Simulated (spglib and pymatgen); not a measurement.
Ba4Li(BiO4)3 in Im-3m

```cif
data_Ba8Bi6Li2O24
_chemical_formula_sum 'Ba8 Li2 Bi6 O24'
_space_group_name_H-M_alt 'Im-3m'
_space_group_IT_number 229
_space_group_name_Hall '-I 4 2 3'
_cell_length_a 8.63762
_cell_length_b 8.63762
_cell_length_c 8.63762
_cell_angle_alpha 90.000
_cell_angle_beta 90.000
_cell_angle_gamma 90.000
loop_
_atom_site_label
_atom_site_type_symbol
_atom_site_symmetry_multiplicity
_atom_site_Wyckoff_symbol
_atom_site_fract_x
_atom_site_fract_y
_atom_site_fract_z
_atom_site_occupancy
Ba1 Ba 8 c 0.25000 0.25000 0.25000 1
Li1 Li 2 a 0.00000 0.00000 0.00000 1
Bi1 Bi 6 b 0.00000 0.00000 0.50000 1
O1 O 12 e 0.00000 0.00000 0.26114 1
O2 O 12 d 0.00000 0.25000 0.50000 1
```

### Question
How many optical modes are there at Γ, of which symmetry, and which show in IR and Raman spectra?

### Answer
Point group m-3m, 20 atoms in the primitive cell, 60 modes. Γ = A1g + A2g + 2Eg + 2T1g + 2T2g + A2u + Eu + 9T1u + 4T2u. Acoustic: T1u. IR active: 8T1u. Raman active: A1g + 2Eg + 2T2g. Silent: A2g + 2T1g + A2u + Eu + 4T2u. (Labels as in phonopy's character tables, standard setting.)

Coordinates from mp-1214461 of the Materials Project (computed, not measured). (spglib and pymatgen; tolerance 0.01 Å.)
